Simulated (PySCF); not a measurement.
Gas-phase reaction: 2 SO3 + 6 F2 = 2 SF6 + 3 O2

Method: PySCF energies (xtb for GFN2) plus ideal-gas RRHO corrections (1 bar). 'Table' is the NASA 1993 thermochemical table (part measured, part estimated). † marks an energy on the PBE0/def2-TZVP geometry and frequencies; other levels use their own. CCSD(T) freezes the core. 6-31G* has spherical d functions here. Open shells (unrestricted): O2 (multiplicity 3); the rest are closed-shell singlets. GFN2 has no spin-polarisation term. B3LYP is the form with VWN-RPA correlation. CCSD(T) isn't extrapolated to the basis-set limit.

Levels: a) HF/6-31G*; b) GFN2-xTB; c) B3LYP/6-31G*; d) CCSD(T)/def2-SVP†; e) CCSD(T)/def2-TZVPP†.

### Question
Order the levels by the distance of their ΔH°(298 K) from the table for this reaction, closest first.

### Answer
e (-12 kJ), d (-54 kJ), c (-93 kJ), b (+343 kJ), a (-455 kJ)

The table gives -1649 kJ. The order holds for this reaction alone, and for the 1993 entries, some of which have been revised since.
